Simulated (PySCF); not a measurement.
Level of theory: B3LYP-D3(BJ)/def2-TZVP (PySCF). All species are isolated molecules in the gas phase. One relaxed conformer stands for a flexible species; it need not be the lowest. B3LYP has the VWN-RPA correlation part, as in Gaussian. 

Reference species (SMILES): `C#COC` (neutral, multiplicity 1).

| Quantity | Value |
|---|---|
| HOMO | -6.80 eV |

Changed species: `C=CC=O` (C–C–C–O torsion 180°).

Question: Predict the effect on the HOMO.

Answer: the HOMO drops by 0.55 eV, to -7.35 eV.
